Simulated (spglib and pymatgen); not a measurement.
```yaml
crystal:
  lattice:
    - [8.53788, -4.02330, 0.00000]
    - [8.53788, 4.02330, 0.00000]
    - [-7.59576, 0.00000, 8.85002]
  atoms:
    - { symbol: Mg, position: [0.99789, 0.00211, 0.75000] }
    - { symbol: Mg, position: [0.00211, 0.99789, 0.25000] }
    - { symbol: Al, position: [0.83805, 0.33483, 0.53354] }
    - { symbol: Al, position: [0.16195, 0.66517, 0.46646] }
    - { symbol: Al, position: [0.66517, 0.16195, 0.96646] }
    - { symbol: Al, position: [0.33483, 0.83805, 0.03354] }
    - { symbol: Cl, position: [0.68594, 0.62784, 0.55188] }
    - { symbol: Cl, position: [0.31406, 0.37216, 0.44812] }
    - { symbol: Cl, position: [0.37216, 0.31406, 0.94812] }
    - { symbol: Cl, position: [0.62784, 0.68594, 0.05188] }
    - { symbol: Cl, position: [0.12716, 0.18610, 0.52293] }
    - { symbol: Cl, position: [0.87284, 0.81390, 0.47707] }
    - { symbol: Cl, position: [0.81390, 0.87284, 0.97707] }
    - { symbol: Cl, position: [0.18610, 0.12716, 0.02293] }
    - { symbol: Cl, position: [0.85709, 0.31745, 0.72007] }
    - { symbol: Cl, position: [0.14291, 0.68255, 0.27993] }
    - { symbol: Cl, position: [0.68255, 0.14291, 0.77993] }
    - { symbol: Cl, position: [0.31745, 0.85709, 0.22007] }
    - { symbol: Cl, position: [0.71013, 0.15247, 0.31817] }
    - { symbol: Cl, position: [0.28987, 0.84753, 0.68183] }
    - { symbol: Cl, position: [0.84753, 0.28987, 0.18183] }
    - { symbol: Cl, position: [0.15247, 0.71013, 0.81817] }
```

Problem. Compute the reciprocal basis b1, b2, b3 (a_i·b_j = 2π δ_ij).

Solution. rows in 1/Å:
```
 0.3680  -0.7808   0.3158
 0.3680   0.7808   0.3158
 0.0000   0.0000   0.7100
```

Zone volume 0.4080 Å⁻³.

Problem. How many irreducible k-points remain of a Γ-centred 4×4×3 mesh, with time reversal?

Solution. 17 of 48.

The structure is the DFT-relaxed one (GGA, GGA+U or r2SCAN) of Materials Project entry mp-542463. (spglib and pymatgen; tolerance 0.01 Å.)
